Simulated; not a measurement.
A user runs the unnamed code on TaTlO₃ (Pnma, 20 atoms in the cell) and asks whether the run is sound. The aim is a self-consistent single point with DFT, PBE, plane waves, default PAW files.

Input as run:

Input for the unnamed code:
```yaml
# TaTlO3
crystal:
  lattice:
    - [5.77977100, 0.00000000, 0.00000000]
    - [0.00000000, 8.15525100, 0.00000000]
    - [0.00000000, 0.00000000, 5.76047800]
  atoms:
    - { symbol: Tl, position: [0.48770000, 0.25000000, 0.99160000] }
    - { symbol: Tl, position: [0.98770000, 0.25000000, 0.50840000] }
    - { symbol: Tl, position: [0.51230000, 0.75000000, 0.00840000] }
    - { symbol: Tl, position: [0.01230000, 0.75000000, 0.49160000] }
    - { symbol: Ta, position: [0.00000000, 0.00000000, 0.00000000] }
    - { symbol: Ta, position: [0.50000000, 0.50000000, 0.50000000] }
    - { symbol: Ta, position: [0.00000000, 0.50000000, 0.00000000] }
    - { symbol: Ta, position: [0.50000000, 0.00000000, 0.50000000] }
    - { symbol: O, position: [0.03130000, 0.25000000, 0.05860000] }
    - { symbol: O, position: [0.53130000, 0.25000000, 0.44140000] }
    - { symbol: O, position: [0.96870000, 0.75000000, 0.94140000] }
    - { symbol: O, position: [0.46870000, 0.75000000, 0.55860000] }
    - { symbol: O, position: [0.28800000, 0.53700000, 0.21300000] }
    - { symbol: O, position: [0.78800000, 0.96300000, 0.28700000] }
    - { symbol: O, position: [0.71200000, 0.03700000, 0.78700000] }
    - { symbol: O, position: [0.21200000, 0.46300000, 0.71300000] }
    - { symbol: O, position: [0.71200000, 0.46300000, 0.78700000] }
    - { symbol: O, position: [0.21200000, 0.03700000, 0.71300000] }
    - { symbol: O, position: [0.28800000, 0.96300000, 0.21300000] }
    - { symbol: O, position: [0.78800000, 0.53700000, 0.28700000] }
basis:
  ecutrho_ratio: 2
kpoints:
  mp_grid: { grid: [3, 2, 3] }
hamiltonian:
  xc: pbe
  pseudopotentials: { kind: paw }
scf:
  occupations: { method: cold, width: 0.0073 Ry }
output:
  forces: true
  eigenvalues: true
  stress: true
```

Output (repeated stretches shortened):

```
WARN basis.ecutwfc = 420 eV, the default
WARN basis.ecutrho_ratio = 2 (ecutrho = 840 eV) is below the records' recommended cutoff
settings of this run that can trade accuracy for cost: basis.ecutrho_ratio < 4. Do not mix this run's numbers with those of runs without the same settings …
WARN dft: RAYON_NUM_THREADS=1 ignored (pool sized by the plan → 1); use --threads N
Pseudopotentials: kind: paw
Pseudopotential: Tl, paw, valence charge 13
Pseudopotential: Ta, paw, valence charge 13
Pseudopotential: O, paw, valence charge 6
Crystal: 20 atoms, lattice volume = 271.523 Å³
Basis set: ecut = 420 eV, 5351 PW (Γ), exchange–correlation on 72×96×72 points (8 copies of the dense FFT grid, shifted against one another)
Bands: 108, of which v1, the nominal top of the filled ones, is band 88 counted from 1 (87 counted from 0)
Symmetry: 8 space group operations
Space group: Pnma (ITA 62), of the structure as read, at distance tolerance 6.5e-5 Å
k-points: 8 of 18
Initial density: superposition of atomic densities (neutral atoms: chi_scale 0, normalization atom), corrected by the library's trained network
Initial wavefunctions: pseudopotential atomic-orbital guess
Eigensolver: davidson
Functional: x = pbe(κ = 0.804, μ = 0.2195149727645171), c = pbe(β = 0.06672455060314922)
SCF iter   1: F=—  HF=-92324.809730 eV  |F-HF|=—  |Δ(HF+E_count)|=         —  Δρ=7.16e-3  dr2=3.07e-1  ethr=1.77e-3  ⟨swp⟩=5.2  Hψ=3308  notcnv=0  defer=19
all-band conjugate gradients solve this SCF's bands
preconditioner: auto → Resta (q_TF=auto, 2.538 Å⁻¹)
SCF iter   2: F=—  HF=-92324.799459 eV  |F-HF|=—  |Δ(HF+E_count)|=   5.99e-2  S|Δr|=   6.28e-2  Δρ=4.04e-3  dr2=1.07e-1  ethr=1.74e-4  ⟨swp⟩=1.0  Hψ=1000  notcnv=0  defer=19
   [... lines left out ...]
SCF iter   5: F=—  HF=-92324.767756 eV  |F-HF|=—  |Δ(HF+E_count)|=   1.14e-6  S|Δr|=    0.00e0  Δρ=6.00e-5  dr2=8.53e-6  ethr=1.12e-7  ⟨swp⟩=2.0  Hψ=1250  notcnv=0  defer=19
SCF iter   6: F=—  HF=-92324.767507 eV  |F-HF|=—  |Δ(HF+E_count)|=   2.49e-4  S|Δr|=    0.00e0  Δρ=2.24e-5  dr2=8.05e-7  ethr=4.84e-9  ⟨swp⟩=2.1  Hψ=1472  notcnv=0  defer=19
SCF iter   7: F=-92324.767508 eV  HF=-92324.767508 eV  |F-HF|=1.39e-8  |Δ(HF+E_count)|=   6.14e-7  S|Δr|=    0.00e0  Δρ=3.99e-6  dr2=5.20e-8  ethr=5.68e-11  ⟨swp⟩=10.1  Hψ=3714  notcnv=0
SCF 1 converged in 7 iterations: F = -92324.767508 eV  dr2 = 5.20e-8
Stability not checked (fill_not_monotonic)
Free energy (F): -92324.767508 eV
Internal energy: -92324.765399 eV  (E = F + TS)
E sigma→0 (E₀):  -92324.766805 eV
Entropy (-TS):   -0.002109 eV (-0.105 meV/atom)
Fermi energy:    11.734450 eV
--- Forces (eV/Å), atoms counted from 1 ---
  atom   1  Tl    -0.16739537    -0.00000000     0.44578438
  atom   2  Tl    -0.16739537    -0.00000000    -0.44578438
  atom   3  Tl     0.16739537     0.00000000    -0.44578438
   [... lines left out ...]
  P = ⅓ Tr σ = -1.5650 GPa (-15.650 kbar)
  The stress holds the Pulay correction, which leaves out the density cutoff's part. Without it, at fixed plane waves, as pw.x and ABINIT print it …
settings of this run that can trade accuracy for cost: basis.ecutrho_ratio < 4. Do not mix this run's numbers with those of runs without the same settings …
```

Problem. Is this run sound? If not, what is wrong?

Solution. The run is not sound. The fault is a density cutoff or grid that is too coarse. The density and potential grid has to resolve products of orbitals and any augmentation charge. To fix it, restore the density cutoff. The run converged in 7 iterations without an error; against the sound input the free energy drops by 3.8 meV/atom, the pressure goes from -2.13 to -1.56 GPa and the largest force hardly changes (1.759 to 1.757 eV/Å). The full log also holds (shortened here): “WARN basis.ecutrho_ratio = 2 (ecutrho = 840 eV) is below the records' recommended cutoff”. At a fixed set of plane waves, without the program's Pulay estimate, the pressure is -2.14 GPa against -2.69 GPa.

An input that runs soundly differs in these lines (not the only fix; some lines may just follow from the change or write a value another way):
```diff
-basis:
-  ecutrho_ratio: 2
```

With that input, the run converged in 7 iterations: free energy E − TS (on the zero of these files) -92324.6915 eV; pressure -2.13 GPa; largest force (vector length) 1.759 eV/Å (DFT, PBE, plane waves, default PAW files).

On the sound input: the starting cell was generated: these elements placed on a structure prototype, without a prior relaxation; it need not be a known phase or ordering of this composition. Spin-orbit coupling is off. Spin polarisation is off. Forces in this geometry exceed 1 eV/Å. The unnamed code's pressure includes its estimate of the finite-basis (Pulay) stress. Without the estimate this run gives -2.69 GPa.
